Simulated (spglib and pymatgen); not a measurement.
```cif
data_B2Be2Li2
_chemical_formula_sum 'Li2 Be2 B2'
_space_group_name_H-M_alt 'P21/m'
_space_group_IT_number 11
_space_group_name_Hall '-P 2yb'
_cell_length_a 3.70384
_cell_length_b 2.99867
_cell_length_c 5.74523
_cell_angle_alpha 90.000
_cell_angle_beta 98.566
_cell_angle_gamma 90.000
loop_
_atom_site_label
_atom_site_type_symbol
_atom_site_symmetry_multiplicity
_atom_site_Wyckoff_symbol
_atom_site_fract_x
_atom_site_fract_y
_atom_site_fract_z
_atom_site_occupancy
Li1 Li 2 e 0.22003 0.25000 0.33550 1
Be1 Be 2 e 0.35212 0.25000 0.88901 1
B1 B 2 e 0.11758 0.75000 0.02667 1
```

### Question
Compute the powder pattern for Ag Kα radiation (λ = 0.560885 Å).

### Answer
Simulated powder pattern, Ag Kα, λ = 0.560885 Å (kinematic, ideal powder, no thermal factors, no anomalous dispersion; the 30 strongest lines at most, above 1 %, up to 2θ = 30°):

| 2θ (°) | I/Imax (%) | hkl |
|---|---|---|
| 5.66 | 100 | (001) |
| 8.78 | 2.7 | (100) |
| 9.72 | 3.7 | (-1 0 1) |
| 11.33 | 4.5 | (002) |
| 13.88 | 2.6 | (110) |
| 14.50 | 4.0 | (-1 1 1) |
| 15.36 | 6.0 | (102) |
| 15.63 | 14 | (012) |
| 17.03 | 2.5 | (003) |
| 17.10 | 3.3 | (-1 1 2) |
| 17.62 | 1.0 | (200) |
| 17.69 | 2.1 | (-2 0 1) |
| 18.78 | 1.3 | (112) |
| 19.51 | 1.7 | (-2 0 2) |
| 20.17 | 2.7 | (013) |
| 20.34 | 1.6 | (103) |
| 20.67 | 4.2 | (210) |
| 20.73 | 2.9 | (-2 1 1) |
| 21.56 | 5.4 | (020) |
| 22.15 | 7.1 | (211) |
| 22.31 | 8.1 | (-2 1 2)+(021) |
| 23.18 | 2.0 | (-1 0 4) |
| 25.60 | 1.9 | (-1 1 4) |
| 26.40 | 1.2 | (203) |
| 26.58 | 2.2 | (122) |
| 26.73 | 1.3 | (-2 0 4) |
| 27.90 | 2.1 | (114) |
| 29.23 | 1.0 | (-2 2 2) |

Coordinates from mp-1018783 of the Materials Project (computed, not measured). Worked out with spglib and pymatgen to 0.01 Å.
